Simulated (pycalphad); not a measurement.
## Effect of Li content in Al-Li-Cu

CALPHAD calculation (pycalphad, COST 507 light-alloy database (1999)), 1 atm. The data set is of 1999 and partly superseded. Phase fractions are per mole of atoms. Kinetics are ignored, which matters at the lower temperatures.

```
alloy                    liquidus (K)  first solid  solidus (K)                           phases at 420 K
-----------------------  ------------  -----------  -----------  ----------------------------------------
Al-0.76Li-1.71Cu (at.%)             ?          fcc            ?                                         ?
Al-1.01Li-1.71Cu (at.%)           924          fcc          839  fcc 0.94, ALCULI_TB 0.04, ALCULI_T1 0.02
Al-1.52Li-1.71Cu (at.%)           924          fcc          836  fcc 0.94, ALCULI_T1 0.05, ALCULI_TB 0.02
Al-3.03Li-1.71Cu (at.%)           923          fcc          825  fcc 0.91, ALCULI_T1 0.05, ALCULI_T2 0.04
```

Q: Some entries are withheld; supply them.

A: 
- Al-0.76Li-1.71Cu (at.%), liquidus (K): 923
- Al-0.76Li-1.71Cu (at.%), solidus (K): 841
- Al-0.76Li-1.71Cu (at.%), phases at 420 K: fcc 0.95, ALCULI_TB 0.05, ALCULI_T1 0.01

Database names, with the compositions (at.%) that they take in these runs: ALCULI_TB: Al 60 Cu 32 Li 8; ALCULI_T1: Al 50 Li 25 Cu 25; ALCULI_T2: Al 57 Li 32 Cu 11.
